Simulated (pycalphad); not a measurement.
# Phase fractions of Mg-15.73Cu-1.05Zn (at.%)

All values are pycalphad results on the COST 507 light-alloy database (1999) (1 atm), not direct measurements. The data set is of 1999 and partly superseded. Phase fractions are per mole of atoms. Kinetics are ignored, which matters at the lower temperatures.

| T (K) | liquid | hcp | CUMG2 | LAVES_C15 |
|---|---|---|---|---|
| 775 | 1.000 | - | - | - |
| 750 | 0.543 | 0.241 | 0.216 | - |
| 725 | 0.140 | 0.449 | 0.410 | - |
| 700 | - | 0.529 | 0.446 | 0.025 |
| 675 | - | 0.529 | 0.446 | 0.025 |
| 650 | - | 0.529 | 0.445 | 0.026 |
| 625 | - | 0.528 | 0.445 | 0.026 |
| 600 | - | 0.528 | 0.445 | 0.027 |
| 575 | - | 0.528 | 0.445 | 0.027 |
| 550 | - | 0.528 | 0.445 | 0.028 |
| 525 | - | 0.527 | 0.445 | 0.028 |
| 500 | - | 0.527 | 0.445 | 0.028 |
| 475 | - | 0.527 | 0.445 | 0.028 |
| 450 | - | 0.526 | 0.445 | 0.028 |
| 425 | - | 0.526 | 0.445 | 0.029 |
| 400 | - | 0.526 | 0.445 | 0.029 |
| 375 | - | 0.526 | 0.446 | 0.029 |
| 350 | - | 0.525 | 0.446 | 0.028 |

Database names, with the compositions (at.%) that they take in these runs: CUMG2: Mg 67 Cu 33; LAVES_C15: Zn 32-36 Mg 33 Cu 30-34.
